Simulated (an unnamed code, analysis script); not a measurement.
# CsEuCl3: magnetic anisotropy by several levels

Which way do the moments of CsEuCl3 point, and how firm is the answer?

Calculated with the unnamed code; PBE with U = 4.2 eV on Eu f, PAW set soft_2.

This account leaves out most program logs.

## (1) Starting point

The structure is tetragonal, space group P4mm (No. 99). Conventional cell: a = 5.588 Å, b = 5.588 Å, c = 5.619 Å, α = 90.00°, β = 90.00°, γ = 90.00°. Cs has 12 Cl at 3.95 to 3.96 Å nearest. Nearest to Eu lie 6 Cl at 2.60 to 3.02 Å. Cl has 2 Eu at 2.60 to 3.02 Å and 4 Cs at 3.95 Å nearest. Nearest to Cl lie 2 Eu at 2.79 Å and 4 Cs at 3.96 Å. Farther neighbours and most contacts between anions are not listed.

## (2) Two spin channels first

The work starts on two spin channels, which tell the size of the moments.

Contents of input.yaml:

```yaml
crystal:
  lattice:
    - [5.588, 0.0, 0.0]
    - [0.0, 5.588, 0.0]
    - [0.0, 0.0, 5.619]
  atoms:
    - { symbol: Cs, position: [0.0, 0.0, 0.0] }
    - { symbol: Eu, position: [0.5, 0.5, 0.512], spin: 7.0 }
    - { symbol: Cl, position: [0.5, 0.5, 0.974] }
    - { symbol: Cl, position: [0.0, 0.5, 0.5] }
    - { symbol: Cl, position: [0.5, 0.0, 0.5] }
magnetization:
  spin_polarized: true
kpoints:
  mp_grid: { grid: [4, 4, 4] }
hamiltonian:
  xc: pbe
  hubbard: { sites: [{ species: Eu, l: f, u_eff: 4.2 }] }
scf:
  occupations: { method: fermi_dirac, width: 0.05 }
  max_iter: 120
  convergence: { dr2_threshold: 1.0e-08 }
```

Launch:

```bash
> dft run input.yaml --threads 1 --pin off --max-ram 3072MiB --backend cpu --events-out ev --progress --plain --runs-dir out
```

Elapsed: 91 s, on 1 thread of Arm Neoverse N1, shared host; peak memory 0.55 GiB.

Spin moment in the atom's sphere by atom:

```csv
atom,spin moment in the atom's sphere (μB)
Cs1,0.00
Eu2,6.77
Cl3,-0.01
Cl4,-0.01
Cl5,-0.01
```

Tables count atoms from 1; parts of the log count from 0.

The run ends ferromagnetic, with a net moment of 7 μB a cell. With one Eu atom carrying the moment, parallel order of its images is forced by the cell, not found.

The folder named start holds the saved collinear state.

## (3) Moments along [001], mesh 3×3×3

Spin–orbit coupling ties the moments to the lattice. One self-consistent run is made for each direction, alike in all else, and the energies are subtracted.

input.yaml, the sections that differ from step 2:

```yaml
crystal:
  lattice:
    - [5.588, 0.0, 0.0]
    - [0.0, 5.588, 0.0]
    - [0.0, 0.0, 5.619]
  atoms:
    - { symbol: Cs, position: [0.0, 0.0, 0.0] }
    - { symbol: Eu, position: [0.5, 0.5, 0.512], spin: 6.77, spin_axis: [0.0, 0.0, 1.0] }
    - { symbol: Cl, position: [0.5, 0.5, 0.974] }
    - { symbol: Cl, position: [0.0, 0.5, 0.5] }
    - { symbol: Cl, position: [0.5, 0.0, 0.5] }
kpoints:
  mp_grid: { grid: [3, 3, 3] }
basis:
  ecutwfc: 420.0
magnetization:
  noncollinear: true
  spin_orbit: true
output:
  hubbard: { sites: [{ species: Eu, l: f }] }
  write_density: true
  write_potential: true
  elf: true
  volumetric_format: npy
checkpoint:
  read: start
  write: ck
  compress: false
  write_wavefunctions: false
  write_every: 100000
# hamiltonian, scf: as in step 2
```

Elapsed: 1.9 min, on 1 thread; peak memory 0.87 GiB.

It ends ferromagnetic, with 6.72 μB on the largest site. The orbital moment of Eu no. 2 has a size of 0.015 μB.

Orbital moment of the d or f shell by atom:

```csv
atom,x (μB),y (μB),z (μB),size
Eu2,0.0000,0.0000,0.0145,0.0145
```

## (4) Moments along [100], mesh 3×3×3

input.yaml, the sections that differ from step 3:

```yaml
crystal:
  lattice:
    - [5.588, 0.0, 0.0]
    - [0.0, 5.588, 0.0]
    - [0.0, 0.0, 5.619]
  atoms:
    - { symbol: Cs, position: [0.0, 0.0, 0.0] }
    - { symbol: Eu, position: [0.5, 0.5, 0.512], spin: 6.77, spin_axis: [1.0, 0.0, 0.0] }
    - { symbol: Cl, position: [0.5, 0.5, 0.974] }
    - { symbol: Cl, position: [0.0, 0.5, 0.5] }
    - { symbol: Cl, position: [0.5, 0.0, 0.5] }
output:
  hubbard: { sites: [{ species: Eu, l: f }] }
# kpoints, hamiltonian, scf, basis, magnetization, checkpoint: as in step 3
```

It took 3.3 min on 1 thread; peak memory 0.97 GiB.

It ends ferromagnetic, with 6.72 μB on the largest site. The orbital moment of Eu no. 2 has a size of 0.014 μB.

## (5) Moments along [110], mesh 3×3×3

Edit input.yaml of step 4 so:

```diff
@@ -7,3 +7,3 @@
     - { symbol: Cs, position: [0.0, 0.0, 0.0] }
-    - { symbol: Eu, position: [0.5, 0.5, 0.512], spin: 6.77, spin_axis: [1.0, 0.0, 0.0] }
+    - { symbol: Eu, position: [0.5, 0.5, 0.512], spin: 6.77, spin_axis: [0.707107, 0.707107, 0.0] }
     - { symbol: Cl, position: [0.5, 0.5, 0.974] }
```

It took 3.5 min on 1 thread; peak memory 0.97 GiB.

It ends ferromagnetic, with 6.72 μB on the largest site. The orbital moment of Eu no. 2 has a size of 0.014 μB.

## (6) Moments along [001], mesh 4×4×4

The anisotropy is a small difference of large sums over k, so the mesh is changed to 4×4×4.

Edit input.yaml of step 5 so:

```diff
@@ -7,3 +7,3 @@
     - { symbol: Cs, position: [0.0, 0.0, 0.0] }
-    - { symbol: Eu, position: [0.5, 0.5, 0.512], spin: 6.77, spin_axis: [0.707107, 0.707107, 0.0] }
+    - { symbol: Eu, position: [0.5, 0.5, 0.512], spin: 6.77, spin_axis: [0.0, 0.0, 1.0] }
     - { symbol: Cl, position: [0.5, 0.5, 0.974] }
@@ -12,3 +12,3 @@
 kpoints:
-  mp_grid: { grid: [3, 3, 3] }
+  mp_grid: { grid: [4, 4, 4] }
 hamiltonian:
```

Elapsed: 5.3 min, on 1 thread; peak memory 1.1 GiB.

It ends ferromagnetic, with 6.72 μB on the largest site. The orbital moment of Eu no. 2 has a size of 0.014 μB.

## (7) Force theorem on 4×4×4

The force theorem adds spin–orbit coupling to the states of one collinear run, with charge and longitudinal magnetisation frozen, and gives all directions at once.

input.yaml, the sections that differ from step 6:

```yaml
crystal:
  lattice:
    - [5.588, 0.0, 0.0]
    - [0.0, 5.588, 0.0]
    - [0.0, 0.0, 5.619]
  atoms:
    - { symbol: Cs, position: [0.0, 0.0, 0.0] }
    - { symbol: Eu, position: [0.5, 0.5, 0.512], spin: 6.77 }
    - { symbol: Cl, position: [0.5, 0.5, 0.974] }
    - { symbol: Cl, position: [0.0, 0.5, 0.5] }
    - { symbol: Cl, position: [0.5, 0.0, 0.5] }
magnetization:
  spin_polarized: true
output:
  eigenstates:
    nscf_kmesh: { grid: [4, 4, 4] }
    top_band: c80
    magnetocrystalline_anisotropy:
      directions:
        - [0.0, 0.0, 1.0]
        - [1.0, 0.0, 0.0]
        - [0.707107, 0.707107, 0.0]
        - [0.707107, 0.0, 0.707107]
checkpoint:
  read: start
# kpoints, hamiltonian, scf, basis: as in step 6
```

It took 6.3 min on 1 thread; peak memory 0.79 GiB.

magnetocrystalline_anisotropy.tsv:

```text
# direction_x	direction_y	direction_z	energy_mev	energy_tetrahedra_mev	beyond_first_order_mev	atom_0_mev	atom_1_mev	atom_2_mev	atom_3_mev	atom_4_mev	orbital_0_along_direction_mub	orbital_1_along_direction_mub	orbital_2_along_direction_mub	orbital_3_along_direction_mub	orbital_4_along_direction_mub
# format = dft-magnetocrystalline-anisotropy/3
# nscf_kmesh_grid = 4 4 4
# nscf_kmesh_shift = 0 0 0
# n_bands = 104
# occupation_method = fermi_dirac
# smearing_width_ev = 0.05
# xc_rung = gga
# a1_ang = 5.588 0 0
# a2_ang = 0 5.588 0
# a3_ang = 0 0 5.619
# atom = 0 Cs 0 0 0
# atom = 1 Eu 0.5 0.5 0.512
# atom = 2 Cl 0.5 0.5 0.974
# atom = 3 Cl 0 0.5 0.5
# atom = 4 Cl 0.5 0 0.5
# kernel_functional = own
# kernel_scale = 1.01968
# goldstone_residual = 0.0156821
# bands_end_over_fermi_ev = 24.3999
# easy_direction_run = 1
# easy_direction_tetrahedra = 1
0	0	1	0	0	0.100261	0	0	0	0	0	8.58724e-05	0.00488631	0.00013573	-0.000750749	-0.000750749
1	0	0	-0.0436544	-0.0436544	0.0997054	0.000868229	-0.0435521	-0.00908112	0.00969225	0.000186272	7.72835e-05	0.0045638	-0.000827362	0.000117568	-0.000748433
0.707107	0.707107	0	-0.0421623	-0.0421623	0.0994897	0.00087251	-0.041891	-0.0090615	0.00499786	0.00499786	7.7085e-05	0.00457393	-0.000828287	-0.000312181	-0.000312181
0.707107	0	0.707107	-0.020198	-0.020198	0.0993627	0.000430363	-0.0199022	-0.00448451	0.00490496	0.000111689	8.13369e-05	0.00473634	-0.000342357	-0.000313421	-0.000750583
```

The spin–orbit runs not shown (4) differ from those above in the direction alone.

## (8) Side runs that gave no result

| changed | outcome |
| --- | --- |
| scf.max_iter | not converged |

## (9) Levels side by side

Directions (Cartesian, up to a sign that does not matter): [001] = (0, 0, 1); [100] = (1, 0, 0); [110] = (0.707, 0.707, 0); 45 degrees from [001] = (0.707, 0, 0.707).

Energies by direction:

```csv
method,basis,mesh,smearing (eV),E [001] (meV/cell),E [100] (meV/cell),E [110] (meV/cell),E 45 degrees from [001] (meV/cell),cost of the runs that converged (core minutes)
self-consistent,PAW,3x3x3,0.05,0,-0.0507,-0.0484,-0.0229,12.83
self-consistent,PAW,4x4x4,0.05,0,-0.051,-0.0487,-0.023,36.09
force theorem,PAW,4x4x4,0.05,0,-0.0437,-0.0422,-0.0202,6.304
```

Atoms are numbered from 1 in the order of the input (the log counts from 0); those that repeat these sizes, with either sign, are left out. Spin and orbital moments of the d and f shells:

```csv
method,basis,mesh,direction,atom,shell spin along it (μB),orbital moment along it (μB)
self-consistent,PAW,3x3x3,[001],Eu no. 2,6.922,0.0145
self-consistent,PAW,3x3x3,[100],Eu no. 2,6.922,0.0143
self-consistent,PAW,3x3x3,[110],Eu no. 2,6.922,0.0144
self-consistent,PAW,3x3x3,45 degrees from [001],Eu no. 2,6.922,0.0145
self-consistent,PAW,4x4x4,[001],Eu no. 2,6.922,0.0144
self-consistent,PAW,4x4x4,[100],Eu no. 2,6.921,0.0142
self-consistent,PAW,4x4x4,[110],Eu no. 2,6.922,0.0142
self-consistent,PAW,4x4x4,45 degrees from [001],Eu no. 2,6.922,0.0143
```

## (10) What came out

- easy direction among those tried, spin–orbit part: [100] and [110] (alike)
- hardest less easiest direction, mesh 4x4x4: 0.051 meV a cell of 5 atoms
- orbital moment of Eu no. 2 along its axis, moments [100]: 0.0142 μB

**Reading.** The easy direction among those tried is [100] and [110], by 0.051 meV a cell against the hardest one tried, on the mesh 4x4x4. All levels agree on the spin–orbit part's easy direction. E([100]) − E([001]) runs from -0.051 to -0.0437 meV over the levels, while their cost spans 6.3 to 36 core minutes. On the mesh 4x4x4 the force theorem gives 0.0437 meV for E([001]) − E([100]) where self-consistent runs give 0.051, at 0.17 times their cost. The program marks its force-theorem result as in doubt. On Eu no. 2 the orbital moment's part along the typed axis, for moments [100], is parallel to the spin, 0.21 % of it. Under a U each direction can settle in its own orbital filling, and a small difference of fillings would enter these energies unseen. Magnetic dipole terms are not in these energies. Point dipoles of the size of the site spins, for a spherical sample, add under 0.002 meV. All of this holds for the ferromagnetic order, the only one run; whether the real compound orders so, or at all, is not tested, and the easy axis hangs on it.

[Logs and program files are shortened in this print: banners, set-up blocks, solver, clock and traceback lines can be left out without a mark of their own.]

[Logs are printed without paths, hosts, clocks, repeated set-up lines and the standing remarks that a program may print on its own settings, such as how far it seeks lower states.]

[Hosts, paths, dates, database ids (printed as entryN), source tags and the programs' standing remarks are cut or masked in the printed files.]
